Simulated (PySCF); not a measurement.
Gas-phase reaction: 3 InF + 6 H → InF3 + 2 InH3

Energies from PySCF (xtb for GFN2), thermal terms from the rigid-rotor harmonic-oscillator model, ideal gas at 1 bar. † marks an energy on the PBE0/def2-TZVP geometry and frequencies; other levels use their own. MP2 freezes the core. Open shells (unrestricted): H (multiplicity 2); the rest are closed-shell singlets. GFN2 has no spin-polarisation term. B3LYP is the form with VWN-RPA correlation. In: scalar-relativistic def2 core potential, no spin-orbit coupling. InH3: computed as isolated molecules; such fragments, hydroxides, amides, oligomers or adducts are transient or little studied in the gas. MP2 isn't extrapolated to the basis-set limit.

| level | ΔH°(298 K), kJ |
|---|---|
| B3LYP/def2-TZVP† | -944 |
| BLYP/def2-TZVP† | ? |
| GFN2-xTB | ? |
| MP2/def2-SVP† | ? |
| PBE/def2-TZVP† | -909 |
| PBE0/def2-QZVP† | -956 |
| PBE0/def2-TZVP | -952 |
| r2SCAN/def2-TZVP† | ? |
| LDA/def2-TZVP† | -1113 |
| ωB97M-V/def2-TZVP† | -1019 |
| ωB97X-V/def2-TZVP† | -1033 |

Task: Fill in the missing entries.

Result: 
- BLYP/def2-TZVP†, ΔH°(298 K), kJ: -886
- GFN2-xTB, ΔH°(298 K), kJ: -834
- MP2/def2-SVP†, ΔH°(298 K), kJ: -937
- r2SCAN/def2-TZVP†, ΔH°(298 K), kJ: -991
